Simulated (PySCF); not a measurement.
Gas-phase reaction: 2 Br₂ + 2 SiH₃ → 2 SiBr₂ + 3 H₂

Method: PySCF energies plus ideal-gas RRHO corrections (1 bar). Table values come from the NASA 1993 polynomials. After a fit of one offset per element over all species, the range-separated, M06-2X, PBE0/def2-QZVP and CCSD(T)/def2-TZVPP enthalpies, where run, lie to one side of the table for SiH₃ (-20 kJ/mol): a fault of the table's entry, another state or a shared error of the levels is possible; this was not checked at source. † marks an energy on the PBE0/def2-TZVP geometry and frequencies; other levels use their own. CCSD(T) freezes the core. Open shells (unrestricted): SiH₃ (multiplicity 2); the rest are closed-shell singlets. Br: all electrons, no relativistic terms. For this reaction the table lies outside the span of B3LYP, CCSD(T), M06-2X, MP2, PBE0, r2SCAN, ωB97M-V, ωB97X-V in their largest bases here; which side is off was not settled. CCSD(T) isn't extrapolated to the basis-set limit; its ΔH°(298 K) is -514.3 kJ in def2-SVP and -543.0 kJ in def2-TZVPP. The harmonic model lacks anharmonicity and excited electronic states, which grow with temperature; levels with a mode under 35 cm⁻¹ are left out. The table's entry may be an old estimate for SiH₃, SiBr₂ (not checked at source).

log10 K (1 bar standard state):

```json
[
 {"T (K)": "500", "table": "65.5", "BLYP/def2-TZVP†": "60.6", "CCSD(T)/def2-TZVPP†": "61.0", "PBE/def2-SVP": "58.2", "r2SCAN/def2-TZVP†": "59.1", "LDA/def2-TZVP†": "61.2"},
 {"T (K)": "600", "table": "55.4", "BLYP/def2-TZVP†": "51.4", "CCSD(T)/def2-TZVPP†": "51.7", "PBE/def2-SVP": "49.3", "r2SCAN/def2-TZVP†": "50.1", "LDA/def2-TZVP†": "51.8"},
 {"T (K)": "1400", "table": "26.8", "BLYP/def2-TZVP†": "25.1", "CCSD(T)/def2-TZVPP†": "25.2", "PBE/def2-SVP": "24.2", "r2SCAN/def2-TZVP†": "24.5", "LDA/def2-TZVP†": "25.3"},
 {"T (K)": "1800", "table": "22.0", "BLYP/def2-TZVP†": "20.7", "CCSD(T)/def2-TZVPP†": "20.8", "PBE/def2-SVP": "19.9", "r2SCAN/def2-TZVP†": "20.2", "LDA/def2-TZVP†": "20.8"},
 {"T (K)": "2000", "table": "20.3", "BLYP/def2-TZVP†": "19.1", "CCSD(T)/def2-TZVPP†": "19.2", "PBE/def2-SVP": "18.4", "r2SCAN/def2-TZVP†": "18.7", "LDA/def2-TZVP†": "19.2"}
]
```
Ten kJ in ΔG° is worth 1.04 decades in K at 500 K and 0.26 at 2000 K.
